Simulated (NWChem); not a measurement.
CH₃FO₂W; SMILES [CH3][W](=[O])(=[O])[F]

Program: NWChem. All runs use the structure optimised with PBE0/def2-SVP. Not confirmed as a minimum by frequencies. def2 effective core potentials on W; no spin-orbit coupling. Level M06-2X/def2-SVP: energy and gradient on several grids; changes count from the extra-fine grid, which is no exact limit either.

| grid | size of the energy change (μHa) | largest change of a gradient component (μHa/bohr) | time, medium = 1 (rough) |
|---|---|---|---|
| xcoarse | 7000 | 10000 | about 1 |
| coarse | 1000 | 800 | about 1 |
| medium | 80 | 300 | about 1 |
| fine | < 10 | 100 | about 1 |
| xfine | < 10 | < 30 | 2 |
